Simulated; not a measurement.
Species: C4H10N, charge 0, multiplicity 2. SMILES: CC(C)C[NH]
Structure (B3LYP-D3(BJ)/def2-TZVP minimum search):
```xyz
15

C     -0.4741     1.3989    -0.5280
C     -0.3860    -0.1168    -0.3637
C     -1.6986    -0.7032     0.1524
C      0.7724    -0.4973     0.5582
N      2.0499    -0.1033     0.0353
H      0.4730     1.8054    -0.8833
H     -0.7121     1.8767     0.4275
H     -1.2551     1.6720    -1.2400
H     -0.1676    -0.5559    -1.3430
H     -1.6484    -1.7916     0.2341
H     -2.5265    -0.4556    -0.5142
H     -1.9413    -0.3047     1.1417
H      0.7706    -1.5865     0.7367
H      0.6151    -0.0514     1.5568
H      2.7601    -0.3746     0.7229
```
Charge 0, spin multiplicity 2.

Property: size of the dipole moment, in D. Set-up: no spin-orbit coupling; open shells spin-unrestricted; 6-31G* and kin with 6d, 5d where marked; 6-311+G** with 5d; dispersion terms only where a functional's name holds one; non-relativistic; LANL2DZ all-electron up to Ne. Ab initio and DFT rows: single points at B3LYP-D3(BJ) geometries.

```tsv
level	program	size of the dipole moment (D)
B3LYP/STO-3G	unnamed code	1.64
B3LYP/3-21G	unnamed code	1.80
B3LYP/LANL2DZ	unnamed code	2.09
B3LYP/6-31G	unnamed code	1.93
B3LYP/6-31G*	unnamed code	1.69
B3LYP/6-31+G*	unnamed code	1.85
B3LYP/6-31G**	unnamed code	1.67
B3LYP/def2-SVP	unnamed code	1.64
B3LYP/cc-pVDZ	unnamed code	1.56
B3LYP/6-311+G**	unnamed code	1.81
```

No value to compare with is used here. The 10 habitual levels span 1.56 (B3LYP/cc-pVDZ) to 2.09 D (B3LYP/LANL2DZ).

The sets are all those run for this method; runs whose electronic state is in doubt are left out.
